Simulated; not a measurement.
**Stack of 1T-CoBrI under 2H-YCl2, upper layer turned by 180° in a perpendicular field**

Wanted: the out-of-plane response of the stack of 1T-CoBrI under 2H-YCl2, upper layer turned by 180°. A positive field points along +c.

Calculated with an electronic-structure code; plane-wave DFT, PBE-D3(BJ), built-in PAW.

Report form: the programs' logs are mostly left out.

### 1. The starting structure

The cell holds 6 atoms: 1 I, 1 Co, 1 Br, 2 Cl and 1 Y. Its edges and angles: a = 3.713 Å, b = 3.713 Å, c = 50.011 Å, α = 90.0°, β = 90.0°, γ = 120.0°. Regions: layer 1: 1T-CoBrI, 3 atoms (1 I, 1 Co and 1 Br); layer 2: 2H-YCl2, 3 atoms (2 Cl and 1 Y). Vacuum lies along c.

### 2. Relaxation

The starting cell is a guess, so the in-plane lattice and the atoms are relaxed first, with the slab cut off from its images along the normal.

Contents of input.yaml:

```yaml
crystal:
  lattice:
    - [3.7125205, 0.0, 0.0]
    - [-1.85626025, 3.2151370651, 0.0]
    - [0.0, 0.0, 50.0109717379]
  atoms:
    - { symbol: I, position: [0.6666666667, 0.3333333333, 0.4049111484] }
    - { symbol: Co, position: [0.0, 0.0, 0.4351159258], spin: 3.0 }
    - { symbol: Br, position: [0.3333333333, 0.6666666667, 0.4581522469] }
    - { symbol: Cl, position: [0.0, 0.0, 0.5211384256] }
    - { symbol: "Y", position: [0.3333333333, 0.6666666667, 0.5581136386], spin: 1.0 }
    - { symbol: Cl, position: [0.0, 0.0, 0.5950888516] }
  periodic: [true, true, false]
magnetization:
  spin_polarized: true
kpoints:
  mp_grid: { grid: [12, 12, 1] }
hamiltonian:
  xc: pbe
  dispersion: d3bj
scf:
  occupations: { method: fermi_dirac, width: 0.05 }
  convergence: { dr2_threshold: 1.0e-09 }
relax:
  f_tol: 0.004
  max_steps: 90
  cell: {}
output:
  write_potential: true
  write_density: true
  volumetric_format: npy
```

Started as:

```bash
dft run input.yaml --threads 4 --pin off --max-ram 12288MiB --backend cpu --events-out ev --progress --plain --runs-dir out
```

Elapsed: 3.1 min, on 4 threads of Intel Xeon Platinum 8488C (Sapphire Rapids), shared host; peak memory 1.6 GiB; 12 min of CPU time.

Relaxation path:

| step | energy less that of the first step (eV) | largest force component (eV/Å) | volume (Å³) |
| --- | --- | --- | --- |
| 1 | 0.0000 | 1.0137 | 596.94 |
| 2 | -0.1814 | 0.4158 | 593.43 |
| 3 | -0.2104 | 0.2774 | 593.31 |
| 4 | -0.2185 | 0.1894 | 597.24 |
| 5 | -0.2226 | 0.0709 | 597.11 |
| 6 | -0.2233 | 0.0063 | 597.37 |
| 7 | -0.2233 | 0.0022 | 597.37 |
| 8* | -0.2234 | 0.0022 | 597.37 |

Relaxation steps marked * repeat the geometry before them on a plane-wave basis chosen anew for their cell, so energy and pressure can jump there.

Forces are held to the 6 operations that the run works with; a distortion that breaks them can't arise in this run.

| cell as run | before | after | change |
| --- | --- | --- | --- |
| a (Å) | 3.713 | 3.714 | +0.0 % |
| b (Å) | 3.713 | 3.714 | +0.0 % |

The atoms that moved most (Å, along periodic axes as changes of fractional coordinates times the final cell, across vacuum about the mean position):

| atom | dx | dy | dz | length |
| --- | --- | --- | --- | --- |
| Cl6 | 0.000 | 0.000 | -0.187 | 0.187 |
| Br3 | 0.000 | 0.000 | 0.161 | 0.161 |
| Cl4 | 0.000 | 0.000 | 0.111 | 0.111 |
| Y5 | 0.000 | 0.000 | -0.055 | 0.055 |
| Co2 | 0.000 | 0.000 | -0.035 | 0.035 |
| I1 | 0.000 | 0.000 | 0.006 | 0.006 |

Final coordinates:

```xyz
6
Lattice="3.7138 0.0000 0.0000 -1.8569 3.2163 0.0000 0.0000 0.0000 50.0110" Properties=species:S:1:pos:R:3
I     1.8569    1.0721   20.2555
Co    0.0000    0.0000   21.7257
Br    0.0000    2.1442   23.0734
Cl    0.0000    0.0000   26.1741
Y     0.0000    2.1442   27.8564
Cl    0.0000    0.0000   29.5735
```

This step gave:

```
energy at zero smearing : -21437.7098 eV
total moment            : 2.003 μB
site moments            : -0.007394, 0.9833, 0.02989, 0.02729, 0.3198, 0.02524 μB
```

Site moment by atom:

| atom | site moment (μB) |
| --- | --- |
| I1 | -0.007 |
| Co2 | 0.983 |
| Br3 | 0.030 |
| Cl4 | 0.027 |
| Y5 | 0.320 |
| Cl6 | 0.025 |

The lattice constant a goes from 3.713 to 3.714 Å.

### 3. Atoms held, field 0

A sawtooth potential applies the field, turning back in the middle of the vacuum. With the dipole correction the typed value is the field outside the slab. The induced dipole is small, so the SCF threshold is tight.

The cell differs from the one that the last finished run ended in (c 50.011 → 27.318 Å).

Contents of input.yaml:

```yaml
crystal:
  lattice:
    - [3.7138407345, 0.0, 0.0]
    - [-1.8569203672, 3.2162804217, 0.0]
    - [0.0, 0.0, 27.3180124672]
  atoms:
    - { symbol: I, position: [0.6666666667, 0.3333333333, 0.3294529575], spin: -0.01 }
    - { symbol: Co, position: [0.0, 0.0, 0.3832685646], spin: 0.98 }
    - { symbol: Br, position: [0.3333333333, 0.6666666667, 0.4326041893], spin: 0.03 }
    - { symbol: Cl, position: [0.0, 0.0, 0.546106778], spin: 0.03 }
    - { symbol: "Y", position: [0.3333333333, 0.6666666667, 0.6076885048], spin: 0.32 }
    - { symbol: Cl, position: [0.0, 0.0, 0.6705470425], spin: 0.03 }
magnetization:
  spin_polarized: true
kpoints:
  mp_grid: { grid: [18, 18, 1] }
  band_path:
    path: [[0, 0, 0], [0.5, 0, 0], [0.33333333, 0.33333333, 0], [0, 0, 0]]
    npoints: 16
hamiltonian:
  xc: pbe
  dispersion: d3bj
scf:
  occupations: { method: fermi_dirac, width: 0.02585 }
  convergence: { dr2_threshold: 1.0e-10 }
efield:
  axis: 3
  dipole_correction: true
  ramp_position: 0.97
  ramp_width: 0.06
  amplitude: 0
output:
  dos: { projected: true, e_range: [-6, 5] }
  bader: true
  write_potential: true
  write_density: true
  volumetric_format: npy
  elf: true
```

It took 2.2 min on 4 threads; peak memory 2.2 GiB; 8.4 min of CPU time.

This step gave:

| Quantity | Value |
| --- | --- |
| energy at zero smearing | -21437.7099 eV |
| total moment | 2.000 μB |
| site moments | -0.007028, 0.9791, 0.02898, 0.02718, 0.3201, 0.02517 μB |
| work function, upper face | 4.089 eV |
| work function, lower face | 4.484 eV |
| dipole along the normal | 0.02605 e·Å |
| step between the vacuum levels | -0.3946 eV |

Running mean over a fixed 2.7 Å (it still follows the layers) of the planar mean; the ramp of the sawtooth is left out. The electron's electrostatic potential energy less the Fermi level by z:

| z (Å) | electron's electrostatic potential energy less the Fermi level (eV) |
| --- | --- |
| 4 | 4.48 |
| 5 | 4.48 |
| 6 | 4.41 |
| 7 | 3.29 |
| 8 | 0.314 |
| 9 | -3.43 |
| 10 | -5.70 |
| 11 | -7.34 |
| 12 | -3.98 |
| 13 | -0.387 |
| 14 | -0.200 |
| 15 | -4.20 |
| 16 | -8.48 |
| 17 | -8.33 |
| 18 | -5.53 |
| 19 | -0.939 |
| 20 | 2.82 |
| 21 | 4.04 |
| 22 | 4.09 |
| 23 | 4.09 |
| 24 | 4.09 |

The density of states has structure finer than the step of the table below, so its rows give means over 0.2 eV, whole bins alone (the curve runs from -6 to 1.99 eV). Peaks (eV: height): total -5.81: 14.6, -5.28: 15.6, -5.12: 15.7, -4.68: 15.6, -4.59: 14.2, -0.43: 17.3, -0.35: 16.2; up -5.28: 11.5, -5.17: 9.43, -5.12: 9.94, -4.73: 8.12, -1.04: 9.33, -0.90: 11.8, -0.76: 7.51; down -5.72: 8.58, -5.06: 8.51, -4.68: 12.3, -4.59: 9.73, -0.43: 14.3, -0.35: 14.2, 1.31: 8.49.

Table of density of states by energy, zero at the Fermi level; means over each step; values in states/eV a cell:

| energy (eV) | total | up | down |
| --- | --- | --- | --- |
| -5.8 | 10.3 | 4.74 | 5.58 |
| -5.6 | 4.89 | 2.17 | 2.72 |
| -5.4 | 4.93 | 2.76 | 2.17 |
| -5.2 | 11.5 | 6.70 | 4.80 |
| -5.0 | 8.52 | 3.77 | 4.76 |
| -4.8 | 8.95 | 5.05 | 3.90 |
| -4.6 | 10.5 | 4.20 | 6.27 |
| -4.4 | 2.78 | 1.10 | 1.68 |
| -4.2 | 1.61 | 0.888 | 0.724 |
| -4.0 | 4.01 | 2.95 | 1.06 |
| -3.8 | 6.26 | 4.25 | 2.00 |
| -3.6 | 4.29 | 1.66 | 2.63 |
| -3.4 | 4.97 | 1.27 | 3.70 |
| -3.2 | 3.70 | 2.07 | 1.63 |
| -3.0 | 3.59 | 1.47 | 2.12 |
| -2.8 | 2.87 | 1.09 | 1.78 |
| -2.6 | 2.22 | 0.907 | 1.32 |
| -2.4 | 2.24 | 0.978 | 1.26 |
| -2.2 | 2.70 | 1.42 | 1.28 |
| -2.0 | 0.725 | 0.268 | 0.457 |
| -1.8 | 0.386 | 0.137 | 0.249 |
| -1.6 | 0.207 | 0.0317 | 0.175 |
| -1.4 | 2.15 | 2.14 | 0.0117 |
| -1.2 | 2.78 | 2.78 | 0 |
| -1.0 | 5.86 | 5.85 | 0.0126 |
| -0.8 | 8.51 | 5.07 | 3.44 |
| -0.6 | 3.92 | 2.20 | 1.71 |
| -0.4 | 10.2 | 2.95 | 7.25 |
| -0.2 | 3.89 | 3.26 | 0.634 |
| 0.0 | 3.75 | 3.75 | 0 |
| 0.2 | 2.33 | 2.33 | 0 |
| 0.4 | 1.24 | 0.506 | 0.739 |
| 0.6 | 2.18 | 0.144 | 2.04 |
| 0.8 | 2.38 | 0 | 2.38 |
| 1.0 | 3.47 | 0 | 3.47 |
| 1.2 | 3.44 | 0 | 3.44 |
| 1.4 | 2.76 | 0 | 2.76 |
| 1.6 | 0.759 | 0.717 | 0.0426 |
| 1.8 | 1.04 | 1.04 | 0 |

Projected DOS per atom over height of the atomic layer and energy from the Fermi level. Layers: I Co Br Cl Y Cl from below.

Ten even steps from '_' (0.0 states/eV) to '@' (5.9 states/eV), each cell a mean:
```
________..__
__::________
__--________
__..____::__
____________
..::________
__@@____::__
__%%____..__
__**________
__::________
____________
..__..______
..__..______
::....______
::..::______
....==______
....--______
______..__..
..__..##__##
::__--==__++
..__....__::
..__..==..==
```
Columns: height of the atomic layer (Å) from 9 to 18.3 (not evenly spaced); rows upwards: energy from the Fermi level (eV) from -5.96 to 1.96.

Projected DOS per atom, spin up over height of the atomic layer and energy from the Fermi level. Layers: I Co Br Cl Y Cl from below.

Ten even steps from '0' (0.00 states/eV) to '9' (3.82 states/eV), each cell a mean:
```
000020
000000
000000
000000
010000
131000
020030
050020
090000
030000
000000
100000
100000
101000
211000
122000
123000
000000
000505
102303
101101
100313
```
Columns: height of the atomic layer (Å) from 9 to 18.3 (not evenly spaced); rows upwards: energy from the Fermi level (eV) from -5.96 to 1.96.

Projected DOS per atom, spin down over height of the atomic layer and energy from the Fermi level. Layers: I Co Br Cl Y Cl from below.

Values in states/eV, 22 rows by 6 columns, each cell a mean:
```
0.00 0.00 0.00 0.00 0.00 0.00
0.35 1.33 0.23 0.00 0.01 0.00
0.41 1.96 0.30 0.03 0.49 0.02
0.09 0.58 0.07 0.05 1.39 0.05
0.00 0.00 0.00 0.03 0.54 0.02
0.00 0.00 0.00 0.00 0.00 0.00
0.18 4.85 0.20 0.00 0.00 0.00
0.07 2.67 0.07 0.00 0.00 0.00
0.00 0.05 0.00 0.00 0.00 0.00
0.04 0.01 0.02 0.00 0.00 0.00
0.14 0.05 0.07 0.00 0.00 0.00
0.57 0.10 0.45 0.01 0.00 0.00
0.66 0.19 0.42 0.00 0.00 0.00
1.14 0.38 0.42 0.01 0.00 0.00
0.73 0.49 1.17 0.01 0.00 0.00
0.61 0.37 1.44 0.05 0.01 0.01
0.37 0.13 0.57 0.07 0.01 0.03
0.28 0.07 0.22 0.50 0.03 0.43
0.32 0.08 0.35 2.25 0.26 2.08
0.83 0.17 1.00 1.31 0.29 1.54
0.43 0.15 0.42 0.53 0.13 0.66
0.41 0.17 0.31 1.50 0.45 1.43
```
Columns: height of the atomic layer (Å) from 9 to 18.3 (not evenly spaced); rows upwards: energy from the Fermi level (eV) from -5.96 to 1.96.

Deep bands are left out, so band numbers here count from the lowest band kept and differ from the log's. Electronic bands along the path, in eV, zero at the Fermi level; # counts the bands kept:

| point | up #15 | up #16 | up #17 | up #18 | down #13 | down #14 | down #15 | down #16 |
| --- | --- | --- | --- | --- | --- | --- | --- | --- |
| Γ | -1.02 | 0.17 | 0.59 | 0.59 | -0.78 | -0.78 | -0.55 | 1.16 |
| halfway | -0.77 | -0.46 | -0.35 | 0.25 | -0.82 | -0.41 | -0.28 | 0.66 |
| M | -0.96 | -0.72 | 0.12 | 0.27 | -0.90 | -0.45 | -0.43 | 0.40 |
| halfway | -0.91 | -0.46 | -0.24 | 0.07 | -0.69 | -0.45 | -0.39 | 0.73 |
| K | -0.85 | -0.47 | -0.13 | -0.06 | -0.67 | -0.41 | -0.33 | 0.86 |
| halfway | -0.80 | -0.48 | -0.27 | -0.13 | -0.70 | -0.40 | -0.31 | 0.69 |
| Γ | -1.02 | 0.17 | 0.59 | 0.59 | -0.78 | -0.78 | -0.55 | 1.16 |

Spin density in the ca plane at fractional y = 1.000, with atoms of Co and Cl within 0.2 Å of it.

Ten even steps from '0' (0.0 e/Å³) to '9' (2.9 e/Å³), each cell a mean:
```
00000000000000000001520000000000000000000000
00000000000000000000000000000000000000000000
00000000000000000000000000000000000000000000
00000000000000000000000000000000000000000000
00000000000000000000000000000000000000000000
00000000000000000000000000000000000000000000
00000000000000000000000000000000000000000000
00000000000000000000000000000000000000000000
00000000000000000001110000000000000000000000
00000000000000000002940000000000000000000000
```
Columns run along c (16.0 Å, from fractional 0.12 to 0.70 of the cell), rows up along a (3.7 Å). Atoms in or near the plane, at fractional coordinates: Co at (0.38, 0.00), Cl at (0.55, 0.00), Cl at (0.67, 0.00).

ELF in the ca plane at fractional y = 1.000, with atoms of Co and Cl within 0.2 Å of it. It is the smooth field of the valence electrons, not physical close to the nuclei.

Values, 6 rows by 16 columns, each cell a mean:
```
0.00 0.00 0.00 0.00 0.02 0.12 0.21 0.59 0.19 0.06 0.36 0.80 0.76 0.23 0.73 0.76
0.00 0.00 0.00 0.02 0.20 0.50 0.43 0.17 0.36 0.35 0.14 0.71 0.57 0.11 0.45 0.76
0.00 0.00 0.00 0.05 0.44 0.69 0.59 0.21 0.65 0.66 0.09 0.12 0.10 0.29 0.10 0.15
0.00 0.00 0.00 0.04 0.38 0.67 0.58 0.20 0.60 0.60 0.08 0.29 0.20 0.22 0.16 0.34
0.00 0.00 0.00 0.01 0.11 0.36 0.33 0.22 0.25 0.22 0.20 0.81 0.70 0.13 0.59 0.83
0.00 0.00 0.00 0.00 0.01 0.08 0.23 0.77 0.22 0.04 0.40 0.73 0.72 0.26 0.73 0.65
```
Columns run along c (16.0 Å, from fractional 0.12 to 0.70 of the cell), rows up along a (3.7 Å). Atoms in or near the plane, at fractional coordinates: Co at (0.38, 0.00), Cl at (0.55, 0.00), Cl at (0.67, 0.00).

Electrostatic potential energy in the ca plane at fractional y = 1.000, with atoms of Co and Cl within 0.2 Å of it. With pseudopotentials it is smooth inside the atoms' cores, unlike the true potential.

Ten even steps from '0' (-50 eV) to '9' (6 eV), each cell a mean:
```
99999830016999999840016999851005999999999999
99999863358999999974358999875348999999999999
99999988889999999998888888888889999999999999
99888899999999999999998877889999999999999999
99877899999889999999998777889999999999999999
99877899999889999999998877889999999999999999
99988899999999999999998888889999999999999999
99999986678999999986678888887678999999999999
99999841037999999951037999862026999999999999
99999720006999999830005899840004899999999999
```
Columns run along c (16.0 Å, from fractional 0.28 to 0.87 of the cell; values clipped at the 3rd and 97th percentile), rows up along a (3.7 Å). Atoms in or near the plane, at fractional coordinates: Co at (0.38, 0.00), Cl at (0.55, 0.00), Cl at (0.67, 0.00).

The work function of the upper face is 4.09 eV.

### 4. Atoms held, field 0.05 V/Å

input.yaml: that of step 3 with these lines changed.

```diff
@@ -30,6 +30,4 @@
   ramp_width: 0.06
-  amplitude: 0
+  amplitude: 0.05
 output:
-  dos: { projected: true, e_range: [-6, 5] }
-  bader: true
   write_potential: true
@@ -37,2 +35 @@
   volumetric_format: npy
-  elf: true
```

Wall time 1.9 min (4 threads); peak memory 2.2 GiB.

The dipole is 0.0626 e·Å, 0.0365 e·Å from its value without field.

### 5. Atoms held, field -0.05 V/Å

input.yaml: that of step 4 with these lines changed.

```diff
@@ -30,3 +30,3 @@
   ramp_width: 0.06
-  amplitude: 0.05
+  amplitude: -0.05
 output:
```

Wall time 88 s (4 threads); peak memory 2.2 GiB.

The dipole is -0.0105 e·Å, -0.0365 e·Å from its value without field.

### 6. Single point, field 0.1 V/Å

input.yaml: that of step 5 with these lines changed.

```diff
@@ -28,5 +28,5 @@
   dipole_correction: true
-  ramp_position: 0.97
-  ramp_width: 0.06
-  amplitude: -0.05
+  ramp_position: 0.9531
+  ramp_width: 0.0802
+  amplitude: 0.1
 output:
```

Elapsed: 2.6 min, on 4 threads; peak memory 2.2 GiB; 10 min of CPU time.

The dipole is 0.0991 e·Å, 0.0730 e·Å from its value without field.

### 7. Single point, field 0.2 V/Å

input.yaml: that of step 6 with these lines changed.

```diff
@@ -30,3 +30,3 @@
   ramp_width: 0.0802
-  amplitude: 0.1
+  amplitude: 0.2
 output:
```

Wall time 98 s (4 threads); peak memory 2.1 GiB.

The dipole is 0.172 e·Å, 0.146 e·Å from its value without field.

### 8. Single point, field 0.3 V/Å

input.yaml: that of step 7 with these lines changed.

```diff
@@ -28,6 +28,8 @@
   dipole_correction: true
-  ramp_position: 0.9531
-  ramp_width: 0.0802
-  amplitude: 0.2
+  ramp_position: 0.9505
+  ramp_width: 0.0854
+  amplitude: 0.3
 output:
+  dos: { projected: true, e_range: [-6, 5] }
+  bader: true
   write_potential: true
@@ -35 +37,2 @@
   volumetric_format: npy
+  elf: true
```

Run time: 2.1 min. Hardware: 4 threads; peak memory 2.2 GiB.

The dipole is 0.245 e·Å, 0.219 e·Å from its value without field.

### 9. Response, atoms held

This step: plane-wave DFT, PBE-D3(BJ), built-in PAW; response to a field along the normal, atoms held.

The dipoles give the slope, and the difference of two potentials shows where the field is screened.

This step gave:

| Item | Value |
| --- | --- |
| equivalent conductor thickness p/(ε₀AE) | 11.06 Å |
| distance between the outer atoms | 9.318 Å |

The dipole of the cell by applied field:

| applied field (V/Å) | dipole of the cell (e·Å) |
| --- | --- |
| -0.050 | -0.0105 |
| 0.000 | 0.0260 |
| 0.050 | 0.0626 |
| 0.100 | 0.0991 |
| 0.200 | 0.172 |
| 0.300 | 0.245 |

The total moment stays at 2.00 μB for applied field from -0.05 to 0.3 V/Å.

Local field over the applied field, running mean. From the potentials at -0.05 and 0.05 V/Å; running mean over 2.5 Å. Table of local field over applied field by z:

| z (Å) | local field over applied field |
| --- | --- |
| 4.5 | 0.997 |
| 5.0 | 0.992 |
| 5.5 | 0.978 |
| 6.0 | 0.944 |
| 6.5 | 0.869 |
| 7.0 | 0.738 |
| 7.5 | 0.572 |
| 8.0 | 0.395 |
| 8.5 | 0.232 |
| 9.0 | 0.114 |
| 9.5 | 0.0567 |
| 10.0 | 0.0329 |
| 10.5 | 0.0251 |
| 11.0 | 0.0249 |
| 11.5 | 0.0209 |
| 12.0 | 0.0138 |
| 12.5 | 0.0122 |
| 13.0 | 0.0134 |
| 13.5 | 0.0128 |
| 14.0 | 0.00988 |
| 14.5 | 0.00624 |
| 15.0 | 0.00400 |
| 15.5 | 0.0160 |
| 16.0 | 0.0528 |
| 16.5 | 0.0890 |
| 17.0 | 0.120 |
| 17.5 | 0.163 |
| 18.0 | 0.234 |
| 18.5 | 0.339 |
| 19.0 | 0.482 |
| 19.5 | 0.645 |
| 20.0 | 0.799 |
| 20.5 | 0.913 |
| 21.0 | 0.969 |
| 21.5 | 0.990 |
| 22.0 | 0.997 |
| 22.5 | 0.999 |
| 23.0 | 1.000 |

Electrons, planar mean, per unit field. Induced electron density against z:

z (Å), induced electron density (e/Å³ per V/Å) and a bar from the least value:
```
        5    0.00004 ################
        6    0.00027 #################
        7    0.00160 #######################
        8    0.00315 ##############################
        9    0.00086 ###################
       10   -0.00064 ############
       11    0.00032 #################
       12   -0.00005 ###############
       13   -0.00005 ###############
       14    0.00006 ################
       15    0.00007 ################
       16   -0.00018 ###############
       17   -0.00059 #############
       18   -0.00024 ##############
       19   -0.00331 
       20   -0.00121 ##########
       21   -0.00013 ###############
       22   -0.00001 ###############
       23    0.00000 ###############
```

By hand: between -0.05 and 0.05 V/Å the dipole changes by 0.07303 e·Å, a slope of 0.7303 e·Å²/V. A perfect conductor of thickness t has p = ε₀AEt, so t = 180.95 × 0.7303 / 11.945 = 11.06 Å (e/ε₀ = 180.95 V·Å, A in Å²).

The induced dipole is that of a conductor 11.06 Å thick.

### 10. Field on, atoms free, field 0.1 V/Å

This step: plane-wave DFT, PBE-D3(BJ), built-in PAW.

Now the atoms may follow the field. A weak field makes forces of meV/Å to tens of meV/Å, so the force tolerance is set well below the usual one.

input.yaml, the sections that differ from step 8:

```yaml
kpoints:
  mp_grid: { grid: [12, 12, 1] }
efield:
  axis: 3
  dipole_correction: true
  ramp_position: 0.9531
  ramp_width: 0.0802
  amplitude: 0.1
relax:
  f_tol: 0.001
  max_steps: 60
output:
  write_potential: true
  write_density: true
  volumetric_format: npy
# crystal, magnetization, hamiltonian, scf: as in step 8
```

Run time: 52 s. Hardware: 4 threads; peak memory 1.2 GiB.

No atom moved by 0.005 Å in the relaxation.

Numbers from this step:

```
energy at zero smearing : -21437.7163 eV
site moments            : -0.008857, 0.9871, 0.02954, 0.02656, 0.3184, 0.02485 μB
dipole along the normal : 0.09959 e·Å
```

The relaxation took 4 steps and lowered the energy by 6.5e-5 eV; the largest force on the free atoms ends at 4.3e-4 eV/Å.

The dipole is 0.0996 e·Å, 0.0735 e·Å from its value without field.

(Part 1 of 2 ends here.)

[Logs are printed without paths, hosts, clocks, repeated set-up lines and the standing remarks that a program may print on its own settings, such as how far it seeks lower states.]

[Hosts, paths, dates, database ids (printed as entryN), source tags and the programs' standing remarks are cut or masked in the printed files.]

[Maps of the electrostatic potential energy from the program leave out the sawtooth potential of an applied field or a dipole correction, so their vacuum need not be flat; planar profiles and work functions include it.]

[The density of states shown here was stored with 400 of the rows of the run's finer table, so its peaks can read low, often by over a quarter, or be missed, and its means over a window can be off by a tenth or more.]
